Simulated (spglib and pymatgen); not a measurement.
**Ca2Mn2Si4H6O17 in C2**

Space group C2 (No. 5); a = 9.089 Å, b = 6.036 Å, c = 12.032 Å, α = γ = 90.00°, β = 94.14°

```csv
atom,site,symmetry,x,y,z
Ca,4c,1,0.1979,0.5042,0.2662
Mn,4c,1,0.2507,0.7559,0.0002
Si,4c,1,0.0360,0.0046,0.1485
Si,4c,1,0.0997,0.0143,0.3959
H,4c,1,0.2856,0.2361,0.5070
H,4c,1,0.3755,0.0636,0.3252
H,4c,1,0.1026,0.4968,0.8019
O,4c,1,0.3685,0.5046,0.0791
O,4c,1,0.4883,0.4980,0.2794
O,4c,1,0.1264,0.2315,0.1264
O,4c,1,0.1292,0.7798,0.1271
O,2b,2,0.5000,0.5667,0.5000
O,4c,1,0.2244,0.2020,0.3862
O,4c,1,0.3284,0.2635,0.5882
O,4c,1,0.3561,0.0067,0.0571
O,4c,1,0.0596,0.4815,0.7231
```

Problem. Decompose the zone-centre vibrations into irreducible representations and say which are IR or Raman active.

Solution. Point group 2, 31 atoms in the primitive cell, 93 modes. Γ = 46A + 47B. Acoustic: A + 2B. IR active: 45A + 45B. Raman active: 45A + 45B. Silent: none. (Labels as in phonopy's character tables, standard setting.)

The structure is the DFT-relaxed one (GGA, GGA+U or r2SCAN) of Materials Project entry mp-744672. By spglib and pymatgen, symprec 0.01 Å.
